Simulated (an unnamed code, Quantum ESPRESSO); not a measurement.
# HfTe (Fm-3m): zone-centre phonons

Which modes does HfTe (Fm-3m) have at the zone centre?

Program: Quantum ESPRESSO 7.5. Level of theory: DFT LDA, scalar-relativistic, plane waves, GBRV ultrasoft pseudopotentials. Results are calculated unless marked as measured.

The structure was built from a prototype and need not be the compound's stable phase.

**1. The structure**

The structure is cubic, space group Fm-3m (No. 225). Conventional cell: a = 5.068 Å, b = 5.068 Å, c = 5.068 Å, α = 90.00°, β = 90.00°, γ = 90.00°. Hf has 6 Te at 2.53 Å nearest. Nearest to Te lie 6 Hf at 2.53 Å. Farther neighbours and most contacts between anions are not listed.

Coordinates:

```cif
data_structure
_symmetry_space_group_name_H-M 'P 1'
_symmetry_Int_Tables_number 1
_cell_length_a 3.5833
_cell_length_b 3.5833
_cell_length_c 3.5833
_cell_angle_alpha 60.000
_cell_angle_beta 60.000
_cell_angle_gamma 60.000
_cell_volume 32.53
loop_
_atom_site_label
_atom_site_type_symbol
_atom_site_fract_x
_atom_site_fract_y
_atom_site_fract_z
_atom_site_occupancy
Hf1 Hf 0.00000 0.00000 0.00000 1
Te2 Te 0.50000 0.50000 0.50000 1
```

**2. A probe with smearing**

Before anything dear is run, a loose run with smearing shows whether this is a metal and how far the cell is from rest.

Input file probe.in:

```
 &control
    calculation='scf',
    prefix='x',
    outdir='./tmp',
    pseudo_dir='./pseudo',
    tprnfor=.true.,
    tstress=.true.,
    verbosity='high',
 /
 &system
    ibrav=0,
    nat=2,
    ntyp=2,
    ecutwfc=40.0,
    ecutrho=240.0,
    occupations='smearing',
    smearing='gaussian',
    degauss=0.01,
 /
 &electrons
    conv_thr=1.0d-07,
    mixing_beta=0.7,
    electron_maxstep=100,
 /
ATOMIC_SPECIES
 Hf    178.4900  Hf.upf
 Te    127.6000  Te.upf
CELL_PARAMETERS angstrom
    -2.533800000    0.000000000    2.533800000
     0.000000000    2.533800000    2.533800000
    -2.533800000    2.533800000    0.000000000
ATOMIC_POSITIONS crystal
 Hf     0.000000000   0.000000000   0.000000000
 Te     0.500000000   0.500000000   0.500000000
K_POINTS automatic
 6 6 6 0 0 0
```

On the command line:

```bash
> OMP_NUM_THREADS=1 mpirun -n 4 pw.x -nk 4 -in probe.in > probe.out
```

The program printed:

```text
[banners, grids, parts of the stress and lines that vanish by symmetry left out]
Program PWSCF v.7.5
     Message from routine setup:
     using ibrav=0 with symmetry is DISCOURAGED, use correct ibrav instead
[...]
kinetic-energy cutoff     =      40.0000  Ry
     charge density cutoff     =     240.0000  Ry
     scf convergence threshold =      1.0E-07
[...]
Exchange-correlation= SLA  PZ   NOGX NOGC
                           (   1   1   0   0   0   0   0)
[...]
48 Sym. Ops., with inversion, found
[...]
(     0          1          0      )
                  (     0          0          1      )
[...]
(  0.0000000  1.0000000  0.0000000 )
                  ( -0.0000000 -0.0000000  1.0000000 )
[...]
(     1          0         -1      )
                  (     0          0         -1      )
[...]
( -0.0000000 -1.0000000 -0.0000000 )
[...]
(     0          1         -1      )
                  (     0          1          0      )
[...]
( -1.0000000  0.0000000  0.0000000 )
                  (  0.0000000  1.0000000 -0.0000000 )
[...]
number of k points=    16  Gaussian smearing, width (Ry)=  0.0100
[...]
End of self-consistent calculation
[...]
the Fermi energy is    19.8818 ev
!    total energy              =    -184.95591820 Ry
[...]
convergence has been achieved in   8 iterations
[...]
atom    1 type  1   force =     0.00000000    0.00000000    0.00000000
     atom    2 type  2   force =     0.00000000    0.00000000    0.00000000
[...]
Total force =     0.000000     Total SCF correction =     0.000000
[...]
total   stress  (Ry/bohr**3)                   (kbar)     P=      863.47
[...]
XML data file, charge density, pseudopotentials, collected wavefunctions

   JOB DONE.
```

Wall time 2.2 s (4 MPI ranks of Arm Neoverse V2, shared host); 8.6 s of CPU time.

Numbers from this step:

* volume per atom: 16.27 Å³
* pressure: 86.35 GPa
* gap on the k-mesh: 0 eV

No gap opens on this mesh, so smearing is kept; the start stands at 86 GPa.

**3. Relaxing the cell and atoms**

Frequencies change by per cents with a per cent of volume, so the structure is first brought to rest at this level of theory.

Input file relax.in:

```
 &control
    calculation='vc-relax',
    prefix='x',
    outdir='./tmp',
    pseudo_dir='./pseudo',
    tprnfor=.true.,
    tstress=.true.,
    forc_conv_thr=2.0d-05,
    etot_conv_thr=1.0d-07,
    nstep=40,
 /
 &system
    ibrav=0,
    nat=2,
    ntyp=2,
    ecutwfc=40.0,
    ecutrho=240.0,
    occupations='smearing',
    smearing='mv',
    degauss=0.02,
 /
 &electrons
    conv_thr=1.0d-11,
    mixing_beta=0.7,
    electron_maxstep=100,
 /
 &ions
 /
 &cell
    press_conv_thr=0.1,
 /
ATOMIC_SPECIES
 Hf    178.4900  Hf.upf
 Te    127.6000  Te.upf
CELL_PARAMETERS angstrom
    -2.533800000    0.000000000    2.533800000
     0.000000000    2.533800000    2.533800000
    -2.533800000    2.533800000    0.000000000
ATOMIC_POSITIONS crystal
 Hf     0.000000000   0.000000000   0.000000000
 Te     0.500000000   0.500000000   0.500000000
K_POINTS automatic
 10 10 10 0 0 0
```

On the command line:

```bash
> OMP_NUM_THREADS=1 mpirun -n 4 pw.x -nk 4 -in relax.in > relax.out
```

The program printed:

```text
[banners, grids, parts of the stress and lines that vanish by symmetry left out]
[banner, memory and clock lines left out]
Program PWSCF v.7.5

[...]
kinetic-energy cutoff     =      40.0000  Ry
     charge density cutoff     =     240.0000  Ry
     scf convergence threshold =      1.0E-11
[...]
energy convergence thresh.=      1.0E-07
     force convergence thresh. =      2.0E-05
     press convergence thresh. =      1.0E-01
     Exchange-correlation= SLA  PZ   NOGX NOGC
                           (   1   1   0   0   0   0   0)
[...]
48 Sym. Ops., with inversion, found
[...]
number of k points=    47  Marzari-Vanderbilt smearing, width (Ry)=  0.0200
[...]
End of self-consistent calculation
[...]
the Fermi energy is    19.8293 ev
!    total energy              =    -184.95708004 Ry
[...]
convergence has been achieved in  11 iterations
[...]
atom    1 type  1   force =     0.00000000    0.00000000    0.00000000
     atom    2 type  2   force =     0.00000000    0.00000000    0.00000000
     Total force =     0.000000     Total SCF correction =     0.000000
[...]
total   stress  (Ry/bohr**3)                   (kbar)     P=      854.56
[...]
number of bfgs steps    =   0
[...]
CELL_PARAMETERS (angstrom)
[...]
ATOMIC_POSITIONS (crystal)
Hf               0.0000000000        0.0000000000        0.0000000000
Te               0.5000000000        0.5000000000        0.5000000000
[...]
New effective cutoffs (rho, wfc):  182.49   30.50
[...]
End of self-consistent calculation
[...]
the Fermi energy is    12.4387 ev
!    total energy              =    -185.15172355 Ry
[...]
convergence has been achieved in   7 iterations
[...]
atom    1 type  1   force =     0.00000000    0.00000000    0.00000000
     atom    2 type  2   force =    -0.00000000    0.00000000    0.00000000
     Total force =     0.000000     Total SCF correction =     0.000000
[...]
total   stress  (Ry/bohr**3)                   (kbar)     P=      -47.58
[...]
number of bfgs steps    =   1
[...]
CELL_PARAMETERS (angstrom)
[...]
ATOMIC_POSITIONS (crystal)
Hf               0.0000000000        0.0000000000        0.0000000000
Te               0.5000000000        0.5000000000        0.5000000000
[...]
New effective cutoffs (rho, wfc):  185.68   31.03
[...]
End of self-consistent calculation
[...]
the Fermi energy is    12.8444 ev
!    total energy              =    -185.15380831 Ry
[...]
convergence has been achieved in  11 iterations
[...]
atom    1 type  1   force =     0.00000000   -0.00000000   -0.00000000
     atom    2 type  2   force =     0.00000000    0.00000000   -0.00000000
     Total force =     0.000000     Total SCF correction =     0.000000
[...]
total   stress  (Ry/bohr**3)                   (kbar)     P=      -24.78
[...]
number of bfgs steps    =   2
[...]
CELL_PARAMETERS (angstrom)
[...]
ATOMIC_POSITIONS (crystal)
[...]
New effective cutoffs (rho, wfc):  189.12   31.60
[...]
End of self-consistent calculation
[...]
the Fermi energy is    13.2819 ev
!    total energy              =    -185.15446639 Ry
[...]
convergence has been achieved in   9 iterations
[...]
atom    1 type  1   force =     0.00000000    0.00000000   -0.00000000
     atom    2 type  2   force =     0.00000000    0.00000000   -0.00000000
     Total force =     0.000000     Total SCF correction =     0.000000
[...]
total   stress  (Ry/bohr**3)                   (kbar)     P=        2.92
[...]
number of bfgs steps    =   3
[...]
CELL_PARAMETERS (angstrom)
[...]
ATOMIC_POSITIONS (crystal)
[...]
New effective cutoffs (rho, wfc):  188.76   31.54
[...]
End of self-consistent calculation
[...]
the Fermi energy is    13.2359 ev
!    total energy              =    -185.15447485 Ry
[...]
convergence has been achieved in   8 iterations
[...]
atom    1 type  1   force =     0.00000000    0.00000000    0.00000000
     atom    2 type  2   force =     0.00000000   -0.00000000   -0.00000000
     Total force =     0.000000     Total SCF correction =     0.000000
[...]
total   stress  (Ry/bohr**3)                   (kbar)     P=       -0.14
[...]
number of bfgs steps    =   4
[...]
CELL_PARAMETERS (angstrom)
[...]
ATOMIC_POSITIONS (crystal)
[...]
New effective cutoffs (rho, wfc):  188.78   31.55
[...]
End of self-consistent calculation
[...]
the Fermi energy is    13.2380 ev
!    total energy              =    -185.15447487 Ry
[...]
convergence has been achieved in   5 iterations
[...]
atom    1 type  1   force =     0.00000000    0.00000000    0.00000000
     atom    2 type  2   force =     0.00000000   -0.00000000    0.00000000
     Total force =     0.000000     Total SCF correction =     0.000000
[...]
total   stress  (Ry/bohr**3)                   (kbar)     P=       -0.00
[...]
bfgs converged in   6 scf cycles and   5 bfgs steps
[...]
End of BFGS Geometry Optimization
     Final enthalpy           =    -185.1544748665 Ry
     File ./tmp/x.bfgs deleted, as requested
[...]
CELL_PARAMETERS (angstrom)
[...]
ATOMIC_POSITIONS (crystal)
Hf              -0.0000000000       -0.0000000000        0.0000000000
Te               0.5000000000        0.5000000000        0.5000000000
[...]
Final scf calculation at the relaxed structure.
[...]
kinetic-energy cutoff     =      40.0000  Ry
     charge density cutoff     =     240.0000  Ry
     scf convergence threshold =      1.0E-13
[...]
press convergence thresh. =      1.0E-01
     Exchange-correlation= SLA  PZ   NOGX NOGC
                           (   1   1   0   0   0   0   0)
[...]
48 Sym. Ops., with inversion, found
[...]
number of k points=    47  Marzari-Vanderbilt smearing, width (Ry)=  0.0200
[...]
c_bands:  1 eigenvalues not converged
     c_bands:  1 eigenvalues not converged
     c_bands:  1 eigenvalues not converged
[...]
End of self-consistent calculation
[...]
the Fermi energy is    13.2375 ev
!    total energy              =    -185.15813379 Ry
[...]
convergence has been achieved in  15 iterations
[...]
atom    1 type  1   force =     0.00000000    0.00000000    0.00000000
     atom    2 type  2   force =    -0.00000000    0.00000000    0.00000000
     Total force =     0.000000     Total SCF correction =     0.000000
[...]
total   stress  (Ry/bohr**3)                   (kbar)     P=       -0.26
[...]
XML data file, charge density, pseudopotentials, collected wavefunctions
```

The job ended after 22 s (4 MPI ranks; 90 s of CPU time).

Relaxation path:

| step | energy less that of the first step (eV) | largest force (eV/Å) | pressure (GPa) | volume (Å³) |
| --- | --- | --- | --- | --- |
| 1 | 0.0000 | 0.0000 | 85.46 | 32.53 |
| 2 | -2.6483 | 0.0000 | -4.76 | 48.87 |
| 3 | -2.6766 | 0.0000 | -2.48 | 47.61 |
| 4 | -2.6856 | 0.0000 | 0.29 | 46.32 |
| 5 | -2.6857 | 0.0000 | -0.01 | 46.45 |
| 6 | -2.6857 | 0.0000 | 0.00 | 46.45 |
| 7 | -2.7355 | 0.0000 | -0.03 | 46.45 |

| cell as run | before | after | change |
| --- | --- | --- | --- |
| a (Å) | 3.583 | 4.035 | +12.6 % |
| b (Å) | 3.583 | 4.035 | +12.6 % |
| c (Å) | 3.583 | 4.035 | +12.6 % |
| volume (Å³/atom) | 16.27 | 23.22 | +42.8 % |

Final coordinates:

```
CELL_PARAMETERS angstrom
-2.85307 0.00000 2.85307
0.00000 2.85307 2.85307
-2.85307 2.85307 0.00000
ATOMIC_POSITIONS crystal
Hf 0.00000 0.00000 0.00000
Te 0.50000 0.50000 0.50000
```

The last row of the table of steps is pw.x's closing run on a basis chosen anew for the final cell, so its energy can jump.

Read from the output:

| Item | Value |
| --- | --- |
| volume per atom | 23.22 Å³ |
| pressure | -0.02600 GPa |

The volume changes by +42.8 % from the cell with which this run began.

**4. Ground state**

Perturbation theory inherits every error of the wavefunctions, so the threshold is set near the limit of the arithmetic. Smearing stays on, as the first look found no gap above 0.3 eV.

Input file scf.in:

```
 &control
    calculation='scf',
    prefix='x',
    outdir='./tmp',
    pseudo_dir='./pseudo',
    tprnfor=.true.,
    tstress=.true.,
 /
 &system
    ibrav=0,
    nat=2,
    ntyp=2,
    ecutwfc=40.0,
    ecutrho=240.0,
    occupations='smearing',
    smearing='mv',
    degauss=0.02,
 /
 &electrons
    conv_thr=1.0d-12,
    mixing_beta=0.7,
    electron_maxstep=100,
 /
ATOMIC_SPECIES
 Hf    178.4900  Hf.upf
 Te    127.6000  Te.upf
CELL_PARAMETERS angstrom
    -2.853068442    0.000000000    2.853068442
     0.000000000    2.853068442    2.853068442
    -2.853068442    2.853068442    0.000000000
ATOMIC_POSITIONS crystal
 Hf     0.000000000   0.000000000   0.000000000
 Te     0.500000000   0.500000000   0.500000000
K_POINTS automatic
 12 12 12 0 0 0
```

On the command line:

```bash
> OMP_NUM_THREADS=1 mpirun -n 4 pw.x -nk 4 -in scf.in > scf.out
```

The program printed:

```text
[banners, grids, parts of the stress and lines that vanish by symmetry left out]
[banner, memory and clock lines left out]
Program PWSCF v.7.5

[...]
kinetic-energy cutoff     =      40.0000  Ry
     charge density cutoff     =     240.0000  Ry
     scf convergence threshold =      1.0E-12
[...]
Exchange-correlation= SLA  PZ   NOGX NOGC
                           (   1   1   0   0   0   0   0)
[...]
48 Sym. Ops., with inversion, found
[...]
number of k points=    72  Marzari-Vanderbilt smearing, width (Ry)=  0.0200
[...]
End of self-consistent calculation
[...]
the Fermi energy is    13.2277 ev
!    total energy              =    -185.15830132 Ry
[...]
convergence has been achieved in  15 iterations
[...]
atom    1 type  1   force =    -0.00000000    0.00000000   -0.00000000
     atom    2 type  2   force =    -0.00000000    0.00000000   -0.00000000
     Total force =     0.000000     Total SCF correction =     0.000000
[...]
total   stress  (Ry/bohr**3)                   (kbar)     P=       -0.84
[...]
XML data file, charge density, pseudopotentials, collected wavefunctions
```

Run time: 7.5 s. Hardware: 4 MPI ranks.

Numbers from this step:

| Property | Result |
| --- | --- |
| pressure | -0.084 GPa |

The cell stands at -0.084 GPa, close enough for phonons.

(Part 1 of 2 ends here.)

[Host names and launcher messages were left out of these logs when they were recorded.]

[Logs are printed without paths, hosts, clocks, repeated set-up lines and the standing remarks that a program may print on its own settings, such as how far it seeks lower states.]

[Hosts, paths, dates, database ids (printed as entryN), source tags and the programs' standing remarks are cut or masked in the printed files.]
